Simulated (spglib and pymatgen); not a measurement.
**LaNi$_{3}$: one structure**

This cell was written in a non-standard basis with a shifted origin.

```yaml
crystal:
  lattice:
    - [-23.51634, 5.17526, 6.21757]
    - [15.28587, -2.16045, -6.70003]
    - [-8.38265, -1.09693, 2.36442]
  atoms:
    - { symbol: La, position: [0.12014, 0.37397, 0.49671] }
    - { symbol: La, position: [0.98225, 0.37397, 0.49671] }
    - { symbol: La, position: [0.25803, 0.37397, 0.49671] }
    - { symbol: Ni, position: [0.69945, 0.87061, 0.99335] }
    - { symbol: Ni, position: [0.20281, 0.87733, 0.49671] }
    - { symbol: Ni, position: [0.45226, 0.37397, 0.49671] }
    - { symbol: Ni, position: [0.03747, 0.87061, 0.49671] }
    - { symbol: Ni, position: [0.62014, 0.37397, 0.49671] }
    - { symbol: Ni, position: [0.69945, 0.37397, 0.00007] }
    - { symbol: Ni, position: [0.54083, 0.37397, 0.99335] }
    - { symbol: Ni, position: [0.78801, 0.37397, 0.49671] }
    - { symbol: Ni, position: [0.54083, 0.87733, 0.00007] }
```

### Question
Determine the space group and list the independent atoms.

### Answer
Trigonal, point group -3m, Pearson symbol hR12; the primitive cell holds 12 atoms. Sites, in one of the equivalent choices of origin:

Space group R-3m, hexagonal axes (No. 166); a = 5.003 Å, b = 5.003 Å, c = 24.869 Å, α = 90.00°, β = 90.00°, γ = 120.00°

| atom | site | symmetry | x | y | z |
|---|---|---|---|---|---|
| La | 6c | 3m | 0.0000 | 0.0000 | 0.1379 |
| La | 3a | -3m | 0.0000 | 0.0000 | 0.0000 |
| Ni | 18h | .m | 0.0022 | 0.5011 | 0.0804 |
| Ni | 3b | -3m | 0.0000 | 0.0000 | 0.5000 |
| Ni | 6c | 3m | 0.0000 | 0.0000 | 0.3321 |

Structure: Materials Project mp-2764, relaxed with DFT. (spglib and pymatgen; tolerance 0.01 Å.)
